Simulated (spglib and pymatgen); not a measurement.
Space group Im-3 (No. 204); a = 9.310 Å, b = 9.310 Å, c = 9.310 Å, α = 90.00°, β = 90.00°, γ = 90.00°

| atom | site | symmetry | x | y | z |
|---|---|---|---|---|---|
| Sb | 24g | m.. | 0.0000 | 0.3395 | 0.1544 |
| Rh | 8c | .-3. | 0.2500 | 0.2500 | 0.2500 |

All Rh atoms are moved by 0.15 Å along [111], the rest is kept.

Give the symmetry of the changed crystal and its independent sites.

Trigonal, point group 3 (order 3, from 24), Pearson symbol hR16. Sites in one of the equivalent settings:

Space group R3, hexagonal axes (No. 146); a = b = 13.1668 Å, c = 8.0630 Å, α = β = 90.00°, γ = 120.00°

```json
[
 {"atom": "Sb", "site": "9b", "symmetry": "1", "x": "0.0102", "y": "0.1749", "z": "0.3293"},
 {"atom": "Sb", "site": "9b", "symmetry": "1", "x": "0.6564", "y": "0.1585", "z": "0.0040"},
 {"atom": "Sb", "site": "9b", "symmetry": "1", "x": "0.2161", "y": "0.2778", "z": "0.1234"},
 {"atom": "Sb", "site": "9b", "symmetry": "1", "x": "0.4505", "y": "0.0555", "z": "0.2099"},
 {"atom": "Rh", "site": "3a", "symmetry": "3.", "x": "0.0000", "y": "0.0000", "z": "0.5186"},
 {"atom": "Rh", "site": "9b", "symmetry": "1", "x": "0.5000", "y": "0.5000", "z": "0.5186"}
]
```

The structure is the DFT-relaxed one (GGA, GGA+U or r2SCAN) of Materials Project entry mp-2395. Analysis: spglib and pymatgen, 0.01 Å.
